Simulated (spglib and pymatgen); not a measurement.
Rb₂LiMoCl₆ structure problem

Space group Fm-3m (No. 225); a = b = c = 10.1729 Å, α = β = γ = 90.00°

```json
[
 {"atom": "Rb", "site": "8c", "symmetry": "-43m", "x": "0.2500", "y": "0.2500", "z": "0.2500"},
 {"atom": "Li", "site": "4b", "symmetry": "m-3m", "x": "0.5000", "y": "0.5000", "z": "0.5000"},
 {"atom": "Mo", "site": "4a", "symmetry": "m-3m", "x": "0.0000", "y": "0.0000", "z": "0.0000"},
 {"atom": "Cl", "site": "24e", "symmetry": "4m.m", "x": "0.0000", "y": "0.0000", "z": "0.2427"}
]
```

Question: Compute the powder pattern for neutron radiation (λ = 1.5401 Å).

Answer: Simulated powder pattern, neutron, λ = 1.5401 Å (kinematic, ideal powder, no thermal factors, coherent scattering alone; the 30 strongest lines at most, above 1 %, up to 2θ = 90°):

```tsv
2θ (°)	d (Å)	I/Imax (%)	hkl
15.07	5.873	11	(111)
17.42	5.086	4.8	(200)
29.08	3.067	4.4	(311)
30.40	2.937	100	(222)
35.25	2.543	74	(400)
39.57	2.275	3.8	(420)
46.32	1.958	6.8	(511)+(333)
50.71	1.798	78	(440)
53.21	1.720	6.3	(531)
54.02	1.695	2.8	(442)+(600)
59.52	1.551	1.3	(533)
60.28	1.534	90	(622)
63.26	1.468	36	(444)
65.45	1.424	6.4	(551)+(711)
66.17	1.411	1.9	(640)
71.10	1.324	3.5	(553)+(731)
74.54	1.272	22	(800)
77.25	1.234	2.5	(644)+(820)
81.92	1.175	3.8	(555)+(751)
82.59	1.167	59	(662)
85.23	1.137	75	(840)
87.20	1.117	4.7	(911)+(753)
87.86	1.110	1.8	(842)
```

Coordinates from mp-1110668 of the Materials Project (computed, not measured). Worked out with spglib and pymatgen to 0.01 Å.
